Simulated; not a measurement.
Species: C$_{2}$H$_{5}$B, SMILES `C=BC` (charge 0, multiplicity 1).

Problem. Give a relaxed geometry from PBE0-D4/def2-TZVP run with an electronic-structure code.

Solution. the end point of this relaxation (outside a Z-matrix the atoms follow the SMILES, hydrogens last).
Cartesian coordinates (Å) in one orientation:
```xyz
8

C      1.621    -0.002    -0.114
B      0.245    -0.038    -0.019
C     -1.275    -0.031     0.088
H      2.226    -0.900    -0.193
H      2.179     0.929    -0.114
H     -1.644    -0.527     0.988
H     -1.582     1.021     0.155
H     -1.769    -0.451    -0.791
```
